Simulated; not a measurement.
# BiPO4 (P2_1/m): the dielectric response by several routes

How strongly does BiPO4 (P2_1/m) screen? Routes: perturbation theory, a sum over states and the RPA step of G0W0.

Main program and level: unnamed code; linear response on r2SCAN, plane waves, PAW.

## 1. Starting point

It takes space group P2_1/m (No. 11, monoclinic). Conventional cell: a = 4.709 Å, b = 7.073 Å, c = 4.871 Å, α = 90.00°, β = 96.24°, γ = 90.00°. Nearest to Bi lie 6 O at 2.18 to 2.51 Å. Nearest to P lie 4 O at 1.53 to 1.55 Å. Nearest to O lie 1 P at 1.55 Å and 1 Bi at 2.18 Å. O has 1 P at 1.53 Å and 1 Bi at 2.37 Å nearest. Nearest to O lie 1 P at 1.54 Å and 2 Bi at 2.36 to 2.51 Å. Farther neighbours and most contacts between anions are not listed.

Geometry: measured cell, ions relaxed with r2SCAN. The runs that relaxed it are not among those shown. Spin-orbit coupling is left out unless a step names it.

## 2. Response to a homogeneous field

The response to a uniform field gives ε∞, a yardstick for the screening that GW builds on its mesh.

This step: dielectric response by perturbation theory, r2SCAN, plane waves, PAW; PAW set soft_1.

File input.yaml:

```yaml
crystal:
  lattice:
    - [4.709, 0.0, 0.0]
    - [0.0, 7.073, 0.0]
    - [-0.5294454425, 0.0, 4.8421409029]
  atoms:
    - { symbol: Bi, position: [0.1649166619, 0.75, 0.1375081822] }
    - { symbol: Bi, position: [0.8350833381, 0.25, 0.8624918178] }
    - { symbol: P, position: [0.3079813141, 0.25, 0.3742077107] }
    - { symbol: P, position: [0.6920186859, 0.75, 0.6257922893] }
    - { symbol: O, position: [0.2369304934, 0.25, 0.6770108465] }
    - { symbol: O, position: [0.7630695066, 0.75, 0.3229891535] }
    - { symbol: O, position: [0.365178234, 0.75, 0.6061505741] }
    - { symbol: O, position: [0.634821766, 0.25, 0.3938494259] }
    - { symbol: O, position: [0.1753072584, 0.4203437256, 0.2096047843] }
    - { symbol: O, position: [0.8246927416, 0.9203437256, 0.7903952157] }
    - { symbol: O, position: [0.8246927416, 0.5796562744, 0.7903952157] }
    - { symbol: O, position: [0.1753072584, 0.0796562744, 0.2096047843] }
kpoints:
  mp_grid: { grid: [4, 4, 4] }
hamiltonian:
  xc: r2scan
  pseudopotentials: { kind: paw, paw: { folder: soft_1 } }
scf:
  occupations: { method: fixed }
dielectric: {}
```

Started as:

```bash
$ dft run input.yaml --threads 3 --pin off --max-ram 92160MiB --backend cuda --events-out ev --progress --plain --runs-dir out --devices 1 --max-vram 13GiB
```

Numbers of over 12 decimals in the logs are rounded to 6 here.

The log of the run:

```text
GPUs: using 1 of 1 available (devices: 1).
Engine: dft, x86_64-unknown-linux-gnu
Pseudopotentials: kind: paw
Pseudopotential: Bi, paw, valence charge 15, recommended cutoff 500 eV (meta_gga), soft_1/Bi.paw
Pseudopotential: P, paw, valence charge 5, recommended cutoff 500 eV (meta_gga), soft_1/P.paw
Pseudopotential: O, paw, valence charge 6, recommended cutoff 500 eV (meta_gga), soft_1/O.paw
Functional definition: r2SCAN
  parameter k0 = 0.174
  parameter k1 = 0.065
  parameter a1 = 4.9479
  exchange = r2scan_x(k0 = k0, k1 = k1, a1 = a1)
  correlation = r2scan_c
device memory: the entry about to start is reckoned to put 3.4 GiB on a device that reports 58.8 GiB free (of which the cap on the GPU budget leaves the run 13.0 GiB)
GPU FFT provider: cuFFT
GPU libraries: cuBLAS 13.8.2, cuFFT 12.4.0, cuSOLVER 12.3.4
Crystal: 12 atoms, lattice volume = 161.276 Å³
Basis set: ecut = 500 eV, 4095 PW (Γ), exchange–correlation on 144×216×144 points (64 copies of the dense FFT grid, shifted against one another)
Bands: 56, of which v1, the nominal top of the filled ones, is band 44 counted from 1 (43 counted from 0)
Symmetry: 4 space group operations
k-points: 36 of 64 (irreducible under 1 space group operation, time reversal used)
Non-local potential: Bi, projectors of the file, l = 0: 2, l = 1: 2, l = 2: 2, l = 3: 1
Non-local potential: P, projectors of the file, l = 0: 2, l = 1: 2, l = 2: 1
Non-local potential: O, projectors of the file, l = 0: 2, l = 1: 2, l = 2: 1
PAW form: soft (Blöchl's): semilocal exchange-correlation on the pseudo side does not see the compensation charge
PAW frozen core: Bi, regenerated for the run's functional (the file was generated under x = pbe(κ = 0.804, μ = 0.219515), c = pbe(β = 0.066725))
PAW frozen core: P, regenerated for the run's functional (the file was generated under x = pbe(κ = 0.804, μ = 0.219515), c = pbe(β = 0.066725))
PAW frozen core: O, regenerated for the run's functional (the file was generated under x = pbe(κ = 0.804, μ = 0.219515), c = pbe(β = 0.066725))
PAW one-centre angular grid: Bi, 590 points (default); XC on 160 Gauss nodes
PAW one-centre angular grid: P, 302 points (default); XC on 160 Gauss nodes
PAW one-centre angular grid: O, 302 points (default); XC on 160 Gauss nodes
Initial density: superposition of atomic densities (chi_scale 0.1, normalization cell, long waves kept (reshape's long-wave potential 0.06 eV rms))
Initial wavefunctions: pseudopotential atomic-orbital guess
GPU buffer pool allocated for 69984 grid points (all kernels)
GPU transforms: local potential and band sums: pruned to the plane-wave sphere, on 36×54×36
Functional: x = r2scan, c = r2scan; τ floored in thin density (d = 2e-4 eV/Å³)
SCF iter   1: F=—  HF=-30899.399322 eV  |F-HF|=—  |Δ(HF+E_count)|=         —  Δρ=9.25e-2  dr2=1.23e1  dr2_τ=1.79e0  ethr=3.10e-3  ⟨swp⟩=5.0  Hψ=8078  notcnv=0  defer=273
preconditioner: auto → Resta (q_TF=auto, 2.466 Å⁻¹)  ε∞=2.9  [insulator: Δε(μ)=4.847 eV  Ē_g=19.764 eV  n_scr=36 (ndim 8)  ℏωp=27.4 eV  f_vac=0.023  ε∞_Penn≈2.9]
SCF iter   2: F=—  HF=-30897.512281 eV  |F-HF|=—  |Δ(HF+E_count)|=    1.89e0  Δρ=3.89e-2  dr2=1.18e0  dr2_τ=2.93e-1  ethr=3.10e-3  ⟨swp⟩=3.7  Hψ=4878  notcnv=0  defer=359
SCF iter   3: F=—  HF=-30897.864016 eV  |F-HF|=—  |Δ(HF+E_count)|=   3.52e-1  Δρ=1.73e-2  dr2=2.83e-1  dr2_τ=2.30e-2  ethr=1.34e-3  ⟨swp⟩=3.2  Hψ=3467  notcnv=0  defer=360
SCF iter   4: F=—  HF=-30897.951083 eV  |F-HF|=—  |Δ(HF+E_count)|=   8.71e-2  Δρ=2.63e-3  dr2=6.53e-3  dr2_τ=1.06e-3  ethr=3.22e-4  ⟨swp⟩=2.6  Hψ=2868  notcnv=0  defer=360
SCF iter   5: F=—  HF=-30897.954833 eV  |F-HF|=—  |Δ(HF+E_count)|=   3.75e-3  Δρ=7.41e-4  dr2=6.23e-4  dr2_τ=7.06e-5  ethr=7.42e-6  ⟨swp⟩=2.9  Hψ=3540  notcnv=0  defer=360
SCF iter   6: F=—  HF=-30897.954955 eV  |F-HF|=—  |Δ(HF+E_count)|=   1.22e-4  Δρ=4.95e-4  dr2=2.93e-4  dr2_τ=3.52e-5  ethr=7.07e-7  ⟨swp⟩=2.7  Hψ=3194  notcnv=0  defer=358
SCF iter   7: F=—  HF=-30897.954956 eV  |F-HF|=—  |Δ(HF+E_count)|=   1.37e-6  Δρ=7.31e-5  dr2=6.86e-6  dr2_τ=9.96e-7  ethr=3.33e-7  ⟨swp⟩=2.4  Hψ=2942  notcnv=0  defer=356
SCF iter   8: F=—  HF=-30897.955293 eV  |F-HF|=—  |Δ(HF+E_count)|=   3.37e-4  Δρ=1.62e-5  dr2=3.81e-7  dr2_τ=2.55e-8  ethr=7.80e-9  ⟨swp⟩=3.1  Hψ=3529  notcnv=0  defer=351
SCF iter   9: F=—  HF=-30897.955294 eV  |F-HF|=—  |Δ(HF+E_count)|=   3.90e-7  Δρ=7.71e-6  dr2=7.34e-8  dr2_τ=7.55e-9  ethr=4.33e-10  ⟨swp⟩=2.4  Hψ=3644  notcnv=0  defer=351
SCF iter  10: F=—  HF=-30897.955294 eV  |F-HF|=—  |Δ(HF+E_count)|=   4.86e-9  Δρ=3.94e-6  dr2=1.86e-8  dr2_τ=2.28e-9  ethr=8.34e-11  ⟨swp⟩=2.8  Hψ=3187  notcnv=0  defer=351
SCF iter  11: F=—  HF=-30897.955294 eV  |F-HF|=—  |Δ(HF+E_count)|=   2.86e-9  Δρ=9.55e-7  dr2=1.21e-9  dr2_τ=6.02e-11  ethr=2.11e-11  ⟨swp⟩=2.2  Hψ=2807  notcnv=0  defer=351
SCF iter  12: F=-30897.955294 eV  HF=-30897.955294 eV  |F-HF|=1.09e-11  |Δ(HF+E_count)|=  2.62e-10  Δρ=2.07e-7  dr2=5.86e-11  dr2_τ=2.29e-12  ethr=1.00e-12  ⟨swp⟩=14.1  Hψ=11613  notcnv=0
SCF 1 converged in 12 iterations: F = -30897.955294 eV  dr2 = 5.86e-11
  greatest PAW one-centre occupation: 0.991 electrons in one spin orbital (limit 2), on the Bi atom at site 1 (counted from 0), in its partial waves of l = 2
the response reads at least the filled bands of the reference SCF and the lowest empty band at each k-point, and that SCF's band table does not vouch for those bands. The notice of the band table in this run's record says why
device memory: the entry about to start is reckoned to put 0.8 GiB on a device that reports 56.3 GiB free (of which the cap on the GPU budget leaves the run 12.9 GiB)
NSCF: frozen V_eff on 1 k-points
device memory: the entry about to start is reckoned to put 0.8 GiB on a device that reports 56.7 GiB free (of which the cap on the GPU budget leaves the run 12.9 GiB)
NSCF: frozen V_eff on 1 k-points
device memory: the entry about to start is reckoned to put 0.1 GiB (of the 0.2 GiB reckoned in all, the device holds 0.1 GiB already) on a device that reports 57.2 GiB free (of which the cap on the GPU budget leaves the run 12.9 GiB)
device memory: the entry about to start is reckoned to put 6.1 GiB (of the 6.2 GiB reckoned in all, the device holds 0.1 GiB already) on a device that reports 57.7 GiB free (of which the cap on the GPU budget leaves the run 12.9 GiB)
DFPT response loops at Γ: preconditioner auto → Resta (q_TF=auto, 2.466 Å⁻¹)  ε∞=3.6 (no band partly filled); β = 1.00, the filter's whole step (`scf.mixing.beta` (0.50) is not read by the response loops at its default; to damp them type it under 1.00, their step now; it binds the ground state too); Broyden in place of MSR1
── the response to a field inside a basis, on 6×4×6 k-points: an SCF that follows is theirs, and a resumed run solves both again ──
device memory: the entry about to start is reckoned to put 0.9 GiB on a device that reports 53.8 GiB free (of which the cap on the GPU budget leaves the run 12.8 GiB)
GPU FFT provider: cuFFT
GPU libraries: cuBLAS 13.8.2, cuFFT 12.4.0, cuSOLVER 12.3.4
Bands: 45, of which v1, the nominal top of the filled ones, is band 44 counted from 1 (43 counted from 0)
k-points: 36 of 144
Initial density: handed on by an earlier stage of this run
Initial wavefunctions: pseudopotential atomic-orbital guess (no wavefunctions were taken with the density)
GPU buffer pool allocated for 69984 grid points (all kernels)
GPU transforms: band sums: pruned to the plane-wave sphere, on 36×54×36
Eigensolver: Dense (36 Hₖ)
SCF iter   1: F=—  HF=-30897.690929 eV  |F-HF|=—  |Δ(HF+E_count)|=         —  Δρ=5.41e-4  dr2=1.04e-4  dr2_τ=1.17e-4  ethr=1.00e-1
preconditioner: auto → Resta (q_TF=auto, 2.466 Å⁻¹)  ε∞=3.9  [insulator: Δε(μ)=4.785 eV  Ē_g=16.056 eV  n_scr=36 (ndim 8)  ℏωp=27.4 eV  f_vac=0.084  ε∞_Penn≈3.9]
SCF iter   2: F=—  HF=-30897.691109 eV  |F-HF|=—  |Δ(HF+E_count)|=   1.80e-4  Δρ=2.90e-4  dr2=3.02e-5  dr2_τ=1.87e-5  ethr=1.18e-7
SCF iter   3: F=—  HF=-30897.691173 eV  |F-HF|=—  |Δ(HF+E_count)|=   6.34e-5  Δρ=3.00e-5  dr2=1.19e-6  dr2_τ=1.11e-7  ethr=3.43e-8
SCF iter   4: F=—  HF=-30897.691172 eV  |F-HF|=—  |Δ(HF+E_count)|=   2.28e-8  Δρ=1.85e-5  dr2=3.73e-7  dr2_τ=5.16e-8  ethr=1.35e-9
SCF iter   5: F=-30897.691172 eV  HF=-30897.691172 eV  |F-HF|=1.49e-10  |Δ(HF+E_count)|=   3.69e-8  Δρ=4.91e-6  dr2=3.27e-8  dr2_τ=3.67e-9  ethr=4.24e-10
SCF 1 converged in 5 iterations: F = -30897.691172 eV  dr2 = 3.27e-8
device memory: the entry about to start is reckoned to put 0.1 GiB (of the 0.2 GiB reckoned in all, the device holds 0.1 GiB already) on a device that reports 55.0 GiB free (of which the cap on the GPU budget leaves the run 12.7 GiB)
device memory: the entry about to start is reckoned to put 4.9 GiB on a device that reports 53.1 GiB free (of which the cap on the GPU budget leaves the run 12.8 GiB)
DFPT response loops at Γ: preconditioner auto → Resta (q_TF=auto, 2.466 Å⁻¹)  ε∞=3.5 (no band partly filled); β = 1.00, the filter's whole step (`scf.mixing.beta` (0.50) is not read by the response loops at its default; to damp them type it under 1.00, their step now; it binds the ground state too); Broyden in place of MSR1
SCF converged after 12 iterations
Free energy (F): -30897.955294 eV
Harris-Foulkes:  -30897.955294 eV  (|F-HF|=1.09e-11)
Internal energy: -30897.955294 eV  (E = F + TS)
E sigma→0 (E₀):  -30897.955294 eV
Fermi energy:    6.235657 eV
--- Per-component energies (eV) ---
  E_band       = -407.851347
  E_kinetic    = 2030.448353
  E_local      = -5925.240868  (includes V_loc(G=0)·N_el)
  E_nonlocal   = 1291.425639
  E_hartree    = 2169.150010
  E_xc         = -999.386133
  E_vxc        = -1252.596827  (∫ρ·V_xc dr)
  E_paw        = -23819.608057  (= ΣΔE_a)
  E_vpaw       = -969.701518  (= ΣTr[D̂ρ^β])
  E_aug_tail   = 0.002510  (compensation charges beyond the density's cutoff)
  E_vtau       = 79.511498  (kinetic-family band-sum trace: ∫τ·v_τ [+ j·A + Jᵃ·Aᵃ] dr)
  E_ewald      = -5646.060259
  E_core_change = 1.313510  (= ΣΔE_core)
  E_smearing   = -0.000000  (= −TS)
  E_closure    = 0.000000  (closes the sum)
  Σ components = -30897.955294   (vs F -30897.955294, Δ=0.00e0)
--- Band table (eV; the first three rows and the last of 36) ---
  k-point 0: bands = [... 40 lower, 5.0537, 5.0626, 5.1677, 5.5030, 11.7995, 12.2598, 12.8821, 13.0885, ... 8 higher]
  k-point 1: bands = [... 40 lower, 5.2643, 5.3074, 5.3695, 5.5058, 11.6037, 12.0437, 12.4965, 12.5500, ... 8 higher]
  k-point 2: bands = [... 40 lower, 5.5697, 5.7104, 5.8541, 5.9688, 10.7414, 11.5264, 12.2218, 12.4794, ... 8 higher]
  k-point 35: bands = [... 40 lower, 5.7407, 5.7407, 5.7844, 5.7844, 11.7373, 11.7373, 12.1166, 12.1166, ... 8 higher]
--- Dielectric response (ions clamped): 3 representative field directions + reference, inside a basis on a mesh of 144 k-points (Σ response iterations 18) ---
  ε∞ (high-frequency dielectric tensor):
        3.755679     0.000000     0.198132
        0.000000     3.753698     0.000000
        0.198132     0.000000     3.952288
  Born effective charges Z* (e; rows j = field, columns β = displacement):
    site 0:
         4.29466   -0.00000    0.58313
         0.00000    5.13791   -0.00000
         0.35096    0.00000    4.96627
    site 1:
         4.29466   -0.00000    0.58313
         0.00000    5.13791   -0.00000
         0.35096    0.00000    4.96627
    site 2:
         4.03067   -0.00000   -0.06682
         0.00000    3.40822   -0.00000
         0.88421    0.00000    4.19086
    site 3:
         4.03067   -0.00000   -0.06682
         0.00000    3.40822   -0.00000
         0.88421    0.00000    4.19086
    site 4:
        -2.68037   -0.00000    0.87870
         0.00000   -0.91791   -0.00000
         0.91408    0.00000   -2.58907
    site 5:
        -2.68037   -0.00000    0.87870
         0.00000   -0.91791   -0.00000
         0.91408    0.00000   -2.58907
    site 6:
        -2.75602   -0.00000   -0.20709
         0.00000   -0.93259   -0.00000
        -0.54854    0.00000   -2.73559
    site 7:
        -2.75602   -0.00000   -0.20709
         0.00000   -0.93259   -0.00000
        -0.54854    0.00000   -2.73559
    site 8:
        -1.44447    0.20324   -0.59396
         0.11576   -3.34781    0.53286
        -0.80035    0.43035   -1.91623
    site 9:
        -1.44447   -0.20324   -0.59396
        -0.11576   -3.34781   -0.53286
        -0.80035   -0.43035   -1.91623
    site 10:
        -1.44447    0.20324   -0.59396
         0.11576   -3.34781    0.53286
        -0.80035    0.43035   -1.91623
    site 11:
        -1.44447   -0.20324   -0.59396
        -0.11576   -3.34781   -0.53286
        -0.80035   -0.43035   -1.91623
  Z* charge neutrality: 8.757e-3 e pre-enforcement
  solved inside a basis spanned on kpoints, on 6×4×6 k-points, its susceptibility summed on 8×6×8: ε∞ is read to err by 1.6e-2, Z* by 2.6e-2 e (field_mesh: kpoints solves on kpoints); Z* is corrected for what the basis lacks
```

Run time: 82 s. Hardware: 1 × NVIDIA H100 80GB HBM3 (shared by 6 runs) with 3 threads of AMD EPYC 7R13 (Zen 3), shared host; peak memory 3.3 GiB.

In the SCF lines HF is the Harris–Foulkes energy and dr2 the Hartree energy of the density residual, in eV; the loop may stop once dr2 is under the threshold and the program's other checks hold. Hψ counts applications of the Hamiltonian.

This step gave:

| Quantity | Value |
| --- | --- |
| stated error of ε∞ | 0.016 |

One over ε∞ averages 0.26, near the quarter of exact exchange in PBE0.

High-frequency dielectric tensor:

```
3.76 0.00 0.20
0.00 3.75 0.00
0.20 0.00 3.95
```

Born effective charge (e), principal values of the symmetric part by kind of site:

```tsv
atom	atoms with these values	low	middle	high	mean
Bi1	2	4.06	5.14	5.21	4.80
P3	2	3.41	3.69	4.53	3.88
O5	2	-3.53	-1.74	-0.92	-2.06
O7	2	-3.12	-2.37	-0.93	-2.14
O9	4	-3.56	-2.21	-0.93	-2.24
```

In full for O5:

```
-2.68  0.00  0.88
 0.00 -0.92  0.00
 0.91  0.00 -2.59
```

## 3. Independent-particle spectrum

The independent-particle spectrum shows where the oscillator strength lies, before excitons and local fields.

This step: independent-particle optics on r2SCAN, plane waves, PAW; PAW set soft_1.

Changes to input.yaml since step 2:

```diff
@@ -19,3 +19,3 @@
 kpoints:
-  mp_grid: { grid: [4, 4, 4] }
+  mp_grid: { grid: [6, 4, 6] }
 hamiltonian:
@@ -25,2 +25,4 @@
   occupations: { method: fixed }
-dielectric: {}
+  n_extra_bands: 110
+output:
+  optics: { e_range: [0, 25], de: 0.1, sigma: 0.2 }
```

The log of the run:

```text
[...]
GPUs: using 1 of 1 available (devices: 1).
[...]
GPU FFT provider: cuFFT
GPU libraries: cuBLAS 13.8.2, cuFFT 12.4.0, cuSOLVER 12.3.4
Crystal: 12 atoms, lattice volume = 161.276 Å³
Basis set: ecut = 500 eV, 4095 PW (Γ), exchange–correlation on 144×216×144 points (64 copies of the dense FFT grid, shifted against one another)
Bands: 154, of which v1, the nominal top of the filled ones, is band 44 counted from 1 (43 counted from 0)
Symmetry: 4 space group operations
[...]
k-points: 60 of 144
[...]
GPU buffer pool allocated for 69984 grid points (all kernels)
[...]
SCF iter   1: F=—  HF=-30899.397916 eV  |F-HF|=—  |Δ(HF+E_count)|=         —  Δρ=9.27e-2  dr2=1.23e1  dr2_τ=1.80e0  ethr=3.10e-3  ⟨swp⟩=4.5  Hψ=33272  notcnv=0  defer=6441
[...]
SCF iter  13: F=-30897.955784 eV  HF=-30897.955784 eV  |F-HF|=7.28e-12  |Δ(HF+E_count)|=  4.37e-11  Δρ=3.94e-8  dr2=1.54e-12  dr2_τ=2.23e-13  ethr=1.00e-12  ⟨swp⟩=14.2  Hψ=81213  notcnv=0
SCF 1 converged in 13 iterations: F = -30897.955784 eV  dr2 = 1.54e-12
[...]
Optics k sum: 0 of 60 k-points
Optics k sum: 3 of 60 k-points
[...]
Optics k sum: 60 of 60 k-points
[...]
SCF converged after 13 iterations
Free energy (F): -30897.955784 eV
[...]
Internal energy: -30897.955784 eV  (E = F + TS)
E sigma→0 (E₀):  -30897.955784 eV
Fermi energy:    6.235518 eV
[...]
--- Band table (eV; the first three rows and the last of 60) ---
  k-point 0: bands = [... 40 lower, 5.0535, 5.0625, 5.1677, 5.5028, 11.7995, 12.2597, 12.8821, 13.0884, ... 106 higher]
  k-point 1: bands = [... 40 lower, 5.0973, 5.1494, 5.2921, 5.4845, 11.7640, 12.3109, 12.5810, 12.7149, ... 106 higher]
  k-point 2: bands = [... 40 lower, 5.3158, 5.4394, 5.5961, 5.6116, 11.2339, 11.7930, 12.3861, 12.4731, ... 106 higher]
  k-point 59: bands = [... 40 lower, 5.7406, 5.7406, 5.7843, 5.7843, 11.7373, 11.7373, 12.1166, 12.1166, ... 106 higher]
```

Run time: 2.6 min. Hardware: 1 × NVIDIA H100 80GB HBM3 (shared by 6 runs) with 3 threads; peak memory 4.8 GiB.

This step gave:

| Property | Result |
| --- | --- |
| ε∞ without local fields (xx, yy, zz) | 3.918, 3.845, 4.046 |
| electrons in the f-sum (xx, yy, zz) | 75.26, 74.68, 75.12 |
| bands in the explicit sum (the static value is completed to all bands) | 154 |

The sum gives ε∞ = 3.92, 3.84 and 4.05 without local fields.

(Continued in part 2 of 2.)

[Paths, hosts, dates, memory and timing lines, banners, echoed tables and standing remarks are left out of the program output.]

[Logs are printed without paths, hosts, clocks, repeated set-up lines and the standing remarks that a program may print on its own settings, such as how far it seeks lower states.]

[Runs of the session that timed out or met a known fault of the program may be left out.]

[Cells called generated may have been cut or substituted from an entry of the Crystallography Open Database or the Materials Project.]

[Hosts, paths, dates, database ids (printed as entryN), source tags and the programs' standing remarks are cut or masked in the printed files.]
